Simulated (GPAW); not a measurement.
# Input and output of a self-consistent single point for ZnCu (P1, 2 atoms in the cell) (GPAW)

Method: PBEsol, GPAW PAW datasets PBEsol (made by gpaw-setup) (plane waves; GPAW).

Input:

```python
from ase import Atoms
from ase.units import GPa
from gpaw import GPAW

atoms = Atoms(['Zn', 'Cu'],
              cell=[[1.488040, -2.121280, 0.000000],
                    [1.488040, 2.121280, 0.000000],
                    [0.000000, 0.000000, 4.140750]],
              positions=[[1.473219, -0.018243, 2.173728],
                         [0.014821, 0.018243, -0.103353]],
              pbc=True)

calc = GPAW(mode={'name': 'pw', 'ecut': 850},
            xc='PBEsol',
            kpts=(11, 11, 7),
            occupations={'name': 'methfessel-paxton', 'width': 0.2, 'order': 0},
            nbands=-6,
            symmetry={'symmorphic': False, 'tolerance': 0.0005},
            maxiter=150)

atoms.calc = calc

energy = atoms.get_potential_energy()
print('Energy (eV):', round(energy, 6))
forces = atoms.get_forces()
print('Forces (eV/Ang):')
print(forces.round(5))
stress = atoms.get_stress()
print('Stress (GPa, Voigt):', (stress / GPa).round(4))
```

Output (repeated stretches shortened):

```
Input parameters:
  kpts: [11 11  7]
  maxiter: 150
  mode: {ecut: 850,
         name: pw}
  nbands: -6
  occupations: {name: methfessel-paxton,
                order: 0,
                width: 0.2}
  symmetry: {symmorphic: False,
             tolerance: 0.0005}
  xc: PBEsol

species:
  Zn:
    name: Zinc
    Z: 30.0
    valence: 12
    core: 18
    charge: 0.0
    file: Zn.PBEsol.gz

    # Using partial waves for Zn as LCAO basis

  Cu:
    name: Copper
    Z: 29.0
    valence: 11
    core: 18
    charge: 0.0
    file: Cu.PBEsol.gz

    # Using partial waves for Cu as LCAO basis

Reference energy: -93807.226100  # eV

Spin-paired calculation

Convergence criteria:
 Maximum [total energy] change in last 3 cyles: 0.0005 eV / valence electron
 Maximum integral of absolute [dens]ity change: 0.0001 electrons / valence electron
 Maximum integral of absolute [eigenst]ate change: 4e-08 eV^2 / valence electron
 Maximum number of scf [iter]ations: 150

Symmetries present (total): 1
Symmetries with fractional translations: 0
847 k-points: 11 x 11 x 7 Monkhorst-Pack grid
424 k-points in the irreducible part of the Brillouin zone
       k-points in crystal coordinates                weights
   0:     0.00000000    0.00000000    0.00000000          1/847
   1:     0.00000000    0.00000000    0.14285714          2/847
   2:     0.00000000    0.00000000    0.28571429          2/847
   [... 7 lines left out ...]
          ...
 423:     0.45454545    0.45454545    0.42857143          2/847

Wave functions: Plane wave expansion
  Cutoff energy: 850.000 eV
  Number of coefficients (min, max): 1455, 1488
  Pulay-stress correction: 0.000000 eV/Ang^3 (de/decut=0.000000)

Occupation numbers: Methfessel-Paxton:
  width: 0.2000  # eV
  order: 0

Eigensolver

Densities:
  Coarse grid: 18*18*28 grid
  Fine grid: 36*36*56 grid
  Total Charge: 0.000000

Density mixing:
  Method: separate
  Backend: pulay
  Linear mixing parameter: 0.05
  old densities: 5
  Damping of long wavelength oscillations: 50

Hamiltonian:
  XC and Coulomb potentials evaluated on a 36*36*56 grid
  External potential:
    NoExternalPotential

XC parameters: PBEsol with 2 nearest neighbor stencil

Number of atoms: 2
Number of atomic orbitals: 18
Number of bands in calculation: 17
Number of valence electrons: 23
Bands to converge: occupied

Density initialized from atomic densities
  17 bands from LCAO basis set

Atomic positions and initial magnetic moments

Positions:
   0 Zn     1.473219   -0.018243    2.173728    ( 0.0000,  0.0000,  0.0000)
   1 Cu     0.014821    0.018243   -0.103353    ( 0.0000,  0.0000,  0.0000)

Unit cell:
           periodic     x           y           z      points  spacing
  1. axis:    yes    1.488040   -2.121280    0.000000    18     0.1354
  2. axis:    yes    1.488040    2.121280    0.000000    18     0.1354
  3. axis:    yes    0.000000    0.000000    4.140750    28     0.1479

  Lengths:   2.591156   2.591156   4.140750
  Angles:   90.000000  90.000000 109.902053

Effective grid spacing dv^(1/3) = 0.1423

     iter     time        total  log10-change:
                         energy   eigst   dens
iter:   1 --:--:--    -6.958382
iter:   2 --:--:--    -6.568096   -0.69  -1.30
iter:   3 --:--:--    -6.096586   -0.94  -1.36
iter:   4 --:--:--    -5.959904   -2.31  -1.74
iter:   5 --:--:--    -6.163146   -1.36  -1.75
iter:   6 --:--:--    -6.058817   -1.49  -2.10
iter:   7 --:--:--    -5.944757   -1.91  -1.87
iter:   8 --:--:--    -5.934710   -2.63  -2.52
iter:   9 --:--:--    -5.929120   -3.49  -2.57
iter:  10 --:--:--    -5.929905c  -3.19  -2.95
iter:  11 --:--:--    -5.928425c  -3.77  -3.34
iter:  12 --:--:--    -5.928508c  -5.17  -3.39
iter:  13 --:--:--    -5.928522c  -5.07  -3.38
iter:  14 --:--:--    -5.928392c  -5.65  -3.53
iter:  15 --:--:--    -5.928304c  -4.77  -3.55
iter:  16 --:--:--    -5.928299c  -6.41  -3.60
iter:  17 --:--:--    -5.928331c  -5.26  -3.63
iter:  18 --:--:--    -5.928332c  -6.68  -3.65
iter:  19 --:--:--    -5.928350c  -6.17  -3.66
iter:  20 --:--:--    -5.928307c  -5.76  -3.96
iter:  21 --:--:--    -5.928291c  -5.47  -4.17c
iter:  22 --:--:--    -5.928291c  -7.09  -4.29c
iter:  23 --:--:--    -5.928292c  -5.87  -4.31c
iter:  24 --:--:--    -5.928289c  -6.25  -4.60c
iter:  25 --:--:--    -5.928288c  -7.73c -4.74c

Converged after 25 iterations.

Dipole moment: (-0.205874, -0.255747, 1.986205) |e|*Ang

Energy contributions relative to reference atoms: (reference = -93807.226100)

Kinetic:        -16.949045
Potential:      +15.843092
External:        +0.000000
XC:              -4.863296
Entropy (-ST):   -0.009789
Local:           +0.045856
SIC:             +0.000000
--------------------------
Free energy:     -5.933183
Extrapolated:    -5.928288

Showing only first 2 kpts
 Kpt  Band  Eigenvalues  Occupancy
  0     9      4.89179    2.00000
  0    10      4.99474    2.00000
  0    11      5.87884    2.00000
  0    12      9.43031    0.00000

  1     9      4.86351    2.00000
  1    10      4.99167    2.00000
  1    11      5.00292    2.00000
  1    12     10.91339    0.00000

Fermi level: 7.34719

No gap
No difference between direct/indirect transitions
Energy (eV): -5.928288

Forces in eV/Ang:
  0 Zn    0.11228   -0.01067   -1.17269
  1 Cu   -0.11225    0.01068    1.17329

Stress tensor:
     0.009829     0.000104     0.005136
     0.000104     0.034749    -0.000295
     0.005136    -0.000295     0.013434
Stress (GPa, Voigt): [ 1.5748  5.5674  2.1523 -0.0472  0.8228  0.0167]
```

The run converged in 25 iterations. GPAW prints stress with tension positive.

The starting cell comes from a database of computed structures (which also holds hypothetical and non-ambient phases and stackings), without a prior relaxation at this level. Its atoms were displaced at random from the sites of space group no. 65. Spin polarisation is off. With a pressure of about -3 GPa the cell is away from its equilibrium volume at this level. Forces in this geometry exceed 1 eV/Å.

Cost on one core of a shared machine: roughly 8 min.
